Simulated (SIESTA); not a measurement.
# SIESTA run on Mg₁₆Al₁₂Cd (P1, 29 atoms in the cell): self-consistent single point

Method: LDA PW92, numerical atomic orbitals DZP, PseudoDojo LDA standard norm-conserving potentials (rewritten from UPF to PSML) in SIESTA.

This input was run:

```
# files in the folder: Mg.psml Al.psml Cd.psml (PseudoDojo LDA standard)
SystemName  Mg16Al12Cd
SystemLabel Mg16Al12Cd

NumberOfAtoms                29
NumberOfSpecies              3
%block ChemicalSpeciesLabel
  1 12 Mg
  2 13 Al
  3 48 Cd
%endblock ChemicalSpeciesLabel
LatticeConstant              1.0 Bohr
%block LatticeVectors
    -9.976799626    9.976799626    9.976799626
     9.976799626   -9.976799626    9.976799626
     9.976799626    9.976799626   -9.976799626
%endblock LatticeVectors
AtomicCoordinatesFormat      Ang
%block AtomicCoordinatesAndAtomicSpecies
     1.489086844   -1.497914160    4.739545208  1
     3.782166864    3.777774324    0.499968176  1
    -1.430479170    1.488300199    4.790360347  1
     1.493928141    1.399625801    5.705962047  1
     4.823531414    1.503879989   -1.475518542  1
     0.503822208    3.850377939    3.788702879  1
     4.789431156   -1.450224482    1.500263535  1
     5.676032590    1.596873014    1.528302933  1
    -1.585532659    5.016064038    1.544004151  1
     3.723031241    0.388153752    3.768878375  1
     1.431413641    4.863856197   -1.512189914  1
     1.441650582    5.717070105    1.588072096  1
    -1.734567523    1.683768222    1.838563016  1
     1.728089583    1.784823036   -1.566209707  1
     1.847802132   -1.932442996    1.802229531  1
     3.478643417    3.486763280    3.528101726  1
     0.901568802   -0.792209343    7.547185928  2
     4.320416659    4.290513599   -2.341028393  2
    -0.889457641    0.999302814    7.623601339  2
     1.048803359    0.871137793    2.914101737  2
     7.618068428    0.860304269   -1.040134428  2
    -2.380233923    4.350984935    4.338018495  2
     7.486318631   -0.939449179    0.971844160  2
     2.921413838    0.970207517    0.913938659  2
    -0.977202848    7.551599586    0.955810334  2
     4.322882183   -2.334951695    4.334402041  2
     1.084318522    7.775370982   -1.116037728  2
     0.959975855    2.916070989    0.852654281  2
     0.199527955   -0.121211926    0.051057996  3
%endblock AtomicCoordinatesAndAtomicSpecies

XC.functional                LDA
XC.authors                   PW92
PAO.BasisSize                DZP
PAO.EnergyShift              0.005 Ry
MeshCutoff                   350 Ry
%block kgrid.MonkhorstPack
    2   0   0  0.5
    0   2   0  0.5
    0   0   2  0.5
%endblock kgrid.MonkhorstPack
OccupationFunction           MP
OccupationMPOrder            1
ElectronicTemperature        1578.21 K

MaxSCFIterations             150
SCF.Mixer.Method             Pulay
SCF.Mixer.Weight             0.2
SCF.Mixer.History            8
SCF.DM.Tolerance             1.0E-05
Diag.ParallelOverK           true
WriteForces                  true
```

The program printed (abridged):

```
reinit: Reading from file input.fdf

reinit: System Name: Mg16Al12Cd
reinit: System Label: Mg16Al12Cd

coor:   Atomic-coordinates input format  =     Cartesian coordinates
coor:                                          (in Angstroms)

siesta: Atomic coordinates (Bohr) and species
siesta:      2.81397  -2.83065   8.95644  1        1
siesta:      7.14726   7.13896   0.94480  1        2
siesta:     -2.70321   2.81248   9.05247  1        3
siesta:      2.82312   2.64491  10.78271  1        4
siesta:      9.11515   2.84192  -2.78833  1        5
siesta:      0.95209   7.27616   7.15961  1        6
   [... 18 lines left out ...]
siesta:     -1.84665  14.27046   1.80622  2       25
siesta:      8.16906  -4.41242   8.19083  2       26
siesta:      2.04907  14.69332  -2.10901  2       27
siesta:      1.81409   5.51058   1.61128  2       28
siesta:      0.37705  -0.22906   0.09649  3       29

siesta: System type = bulk

initatomlists: Number of atoms, orbitals, and projectors:     29   319   362

siesta: ******************** Simulation parameters ****************************
redata: Spin configuration                          = none
redata: Time-Reversal Symmetry                      = T
redata: Number of Atomic Species                    =        3
redata: Mesh Cutoff                                 =   350.0000 Ry
redata: Net charge of the system                    =     0.0000 |e|
redata: Min. number of SCF Iter                     =        0
redata: Max. number of SCF Iter                     =      150
redata: SCF convergence failure will abort job
redata: SCF mix quantity                            = Hamiltonian
redata: Mix DM or H after convergence               =   F
redata: Recompute H after scf cycle                 =   F
redata: Mix DM in first SCF step                    =   T
redata: No kicks to SCF
redata: DM Mixing Weight for Kicks                  =     0.5000
   [... lines left out ...]
diag: Used triangular part                          = Lower
diag: Absolute tolerance                            =  0.100E-15
diag: Orthogonalization factor                      =  0.100E-05
diag: Memory factor                                 =  1.0000

superc: Internal auxiliary supercell:     5 x     5 x     5  =     125
superc: Number of atoms, orbitals, and projectors:   3625  39875  45250

                        Single-point calculation

superc: Internal auxiliary supercell:     5 x     5 x     5  =     125
superc: Number of atoms, orbitals, and projectors:   3625  39875  45250

outcell: Unit cell vectors (Ang):
       -5.279495    5.279495    5.279495
        5.279495   -5.279495    5.279495
        5.279495    5.279495   -5.279495

outcell: Cell vector modules (Ang)   :    9.144354    9.144354    9.144354
outcell: Cell angles (23,13,12) (deg):    109.4712    109.4712    109.4712
outcell: Cell volume (Ang**3)        :    588.6229
new_DM -- step:     1
Initializing Density Matrix...

Attempting to read DM from file... Failed...
DM filled with atomic data:

InitMesh: MESH = 90 x 90 x 90 = 729000
InitMesh: Mesh cutoff (required, used) =   350.000   401.580 Ry

stepf: Methfessel-Paxton step function
       Using Hermite-Gauss polynomials of order  1
        iscf     Eharris(eV)        E_KS(eV)     FreeEng(eV)     dDmax    Ef(eV) dHmax(eV)
   scf:    1   -31213.769175   -31327.774228   -31327.805398  1.389031 -4.040103 13.608884
   scf:    2   -31339.450112   -31334.453387   -31334.485901  0.235197 -4.032826  5.551423
   scf:    3   -31337.275670   -31336.275473   -31336.293447  0.159129 -4.018952  1.764137
   scf:    4   -31336.447460   -31336.379046   -31336.391966  0.023274 -4.020247  0.795871
   scf:    5   -31336.432608   -31336.408528   -31336.420537  0.017369 -4.030200  0.316024
   scf:    6   -31336.418451   -31336.414285   -31336.426602  0.015662 -4.039089  0.086105
   scf:    7   -31336.415805   -31336.415213   -31336.427798  0.005826 -4.041765  0.021350
   scf:    8   -31336.415089   -31336.415192   -31336.428004  0.003599 -4.043591  0.004226
   scf:    9   -31336.415163   -31336.415180   -31336.428022  0.000719 -4.044034  0.001829
   scf:   10   -31336.415166   -31336.415173   -31336.428024  0.000201 -4.044202  0.000987
   scf:   11   -31336.415164   -31336.415169   -31336.428024  0.000106 -4.044304  0.000231
   scf:   12   -31336.415169   -31336.415169   -31336.428024  0.000025 -4.044332  0.000146
   scf:   13   -31336.415172   -31336.415170   -31336.428024  0.000031 -4.044367  0.000059
   scf:   14   -31336.415171   -31336.415171   -31336.428024  0.000004 -4.044372  0.000027
SCF Convergence by DM+H criterion
max |DM_out - DM_in|         :     0.0000041565
max |H_out - H_in|      (eV) :     0.0000268523
SCF cycle converged after 14 iterations

Using DM_out to compute the final energy and forces

siesta: E_KS(eV) =           -31336.4152

siesta: E_KS - E_eggbox =    -31336.4152

siesta: Atomic forces (eV/Ang):
     1    0.017143   -0.226691    0.384880
     2   -0.131821    0.131515   -0.227145
     3   -0.192385    0.042766    0.168636
   [... 26 lines left out ...]
   Tot   -0.000130   -0.000729   -0.000913
   Max    1.057711
   Res    0.343298    sqrt( Sum f_i^2 / 3N )
   Max    1.057711    constrained

Stress tensor Voigt[x,y,z,yz,xz,xy] (kbar):        2.55        1.33        4.28        1.09       -0.57        0.00
(Free)E + p*V (eV/cell)   -31337.4269
Target enthalpy (eV/cell)   -31336.4280

siesta: Program's energy decomposition (eV):
siesta: Ebs     =     -8461.504557
siesta: Eions   =     40700.157801
siesta: Ena     =      4562.389367
siesta: Ekin    =     16548.037214
siesta: Enl     =     -7597.380548
siesta: Eso     =         0.000000
siesta: Edftu   =         0.000000
siesta: DEna    =       188.802542
siesta: DUscf   =         6.684040
siesta: DUext   =         0.000000
siesta: Ex      =     -3949.870198
siesta: Ec      =      -394.919787
siesta: Exc     =     -4344.789985
siesta: Eharris =    -31336.415171
siesta: Etot    =    -31336.415171
siesta: FreeEng =    -31336.428024

siesta: Atomic forces (eV/Ang):
siesta:      1    0.017143   -0.226691    0.384880
siesta:      2   -0.131821    0.131515   -0.227145
siesta:      3   -0.192385    0.042766    0.168636
siesta:      4   -0.082074    0.634499    0.073103
siesta:      5   -0.012197    0.105048    0.055460
siesta:      6   -0.334514   -0.442247   -0.075557
   [... 19 lines left out ...]
siesta:     26   -0.421470   -0.198001   -0.145593
siesta:     27   -0.297220   -0.570424    0.191012
siesta:     28    0.046815    0.195182    0.878312
siesta:     29   -0.442870   -0.135428    0.199290
siesta: ----------------------------------------
siesta:    Tot   -0.000130   -0.000729   -0.000913

siesta: Stress tensor (static) (eV/Ang**3):
siesta:     0.001591    0.000002   -0.000357
siesta:     0.000002    0.000831    0.000683
siesta:    -0.000357    0.000683    0.002669

siesta: Cell volume =        588.622881 Ang**3

siesta: Pressure (static):
siesta:                Solid            Molecule  Units
siesta:          -0.00001848         -0.00004858  Ry/Bohr**3
siesta:          -0.00169700         -0.00446017  eV/Ang**3
siesta:          -2.71890066         -7.14597347  kBar
```

The run converged in 14 iterations.

The starting cell comes from a database of computed structures (which also holds hypothetical and non-ambient phases and stackings), without a prior relaxation at this level. Its atoms were displaced at random from the sites of space group no. 217. Values carry the incompleteness of an atom-centred basis. Forces in this geometry exceed 1 eV/Å.

Cost on one core of a shared machine: roughly 7 min.
